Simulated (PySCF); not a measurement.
Gas-phase reaction: SnH₃Cl + 3 HCl ⇌ SnCl₄ + 3 H₂

Computed with PySCF (xtb for GFN2) and rigid-rotor harmonic-oscillator thermochemistry at 1 bar. † marks an energy on the PBE0/def2-TZVP geometry and frequencies; other levels use their own. MP2 and CCSD(T) freeze the core. All species are closed-shell singlets. Sn: scalar-relativistic def2 core potential, no spin-orbit coupling. SnH₃Cl: computed as isolated molecules; such fragments, hydroxides, amides, oligomers or adducts are transient or little studied in the gas. MP2 isn't extrapolated to the basis-set limit; its ΔH°(298 K) is -197.0 kJ in def2-SVP and -210.7 kJ in def2-TZVPP. CCSD(T) isn't extrapolated to the basis-set limit; its ΔH°(298 K) is -172.3 kJ in def2-SVP and -181.5 kJ in def2-TZVPP. The harmonic model lacks anharmonicity and excited electronic states, which grow with temperature; levels with a mode under 35 cm⁻¹ are left out. Soft modes under 120 cm⁻¹ make the harmonic entropy rough for SnCl₄.

ΔH° and ΔS° at 298 K: BLYP/def2-TZVP† -197 kJ, -77 J/K; CCSD(T)/def2-TZVPP† -182 kJ, -77 J/K; GFN2-xTB -161 kJ, -62 J/K; MP2/def2-SVP† -197 kJ, -77 J/K.

Task: With the heat capacities included, give log10 K (1 bar) at 500, 1000, 1200, 1600, 2000 K from BLYP/def2-TZVP†, CCSD(T)/def2-TZVPP†, GFN2-xTB, MP2/def2-SVP†.

Result: 
| T (K) | BLYP/def2-TZVP† | CCSD(T)/def2-TZVPP† | GFN2-xTB | MP2/def2-SVP† |
|---|---|---|---|---|
| 500 | 16.8 | 15.1 | 13.8 | 16.8 |
| 1000 | 7.0 | 6.2 | 5.9 | 7.0 |
| 1200 | 5.5 | 4.8 | 4.6 | 5.5 |
| 1600 | 3.5 | 3.0 | 3.0 | 3.5 |
| 2000 | 2.3 | 1.9 | 2.0 | 2.3 |
